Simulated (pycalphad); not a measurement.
Computed with pycalphad from the COST 507 light-alloy database (1999), at 1 atm. No gas phase is included, though pure Mg would boil below 1650 K. The database dates from 1999; later assessments differ in places, in temperatures and in the compounds included. Kinetics are ignored, which matters at the lower temperatures.

**Mg-92.76Fe (wt.%): equilibrium cooling sequence**

| T (K) | phases above | phases below |
|---|---|---|
| 1183.4 | fcc + liquid | bcc + liquid |
| 923.0 | bcc + liquid | bcc + hcp |

Changes were sought between steps of 25 K, so a narrower field can be missed. At the top of the range, 1650 K, the alloy is not yet fully liquid: it holds fcc + liquid.
